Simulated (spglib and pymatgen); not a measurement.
Space group Cmcm (No. 63); a = 4.453 Å, b = 11.284 Å, c = 7.439 Å, α = β = γ = 90.00°

```json
[
 {"atom": "Ca", "site": "4c", "symmetry": "m2m", "x": "0.0000", "y": "0.0698", "z": "0.7500"},
 {"atom": "Sn", "site": "8f", "symmetry": "m..", "x": "0.0000", "y": "0.6416", "z": "0.0455"},
 {"atom": "Pd", "site": "4c", "symmetry": "m2m", "x": "0.0000", "y": "0.2029", "z": "0.2500"}
]
```

Q: Expand the sites to the full conventional cell.

A: 16 atoms, in fractional coordinates:

```tsv
atom	x	y	z
Ca	0.0000	0.0698	0.7500
Ca	0.0000	0.9302	0.2500
Ca	0.5000	0.4302	0.2500
Ca	0.5000	0.5698	0.7500
Sn	0.0000	0.3584	0.5455
Sn	0.0000	0.3584	0.9545
Sn	0.0000	0.6416	0.0455
Sn	0.0000	0.6416	0.4545
Sn	0.5000	0.1416	0.0455
Sn	0.5000	0.1416	0.4545
Sn	0.5000	0.8584	0.5455
Sn	0.5000	0.8584	0.9545
Pd	0.0000	0.2029	0.2500
Pd	0.0000	0.7971	0.7500
Pd	0.5000	0.2971	0.7500
Pd	0.5000	0.7029	0.2500
```

Coordinates from mp-11958 of the Materials Project (computed, not measured). Analysis: spglib and pymatgen, 0.01 Å.
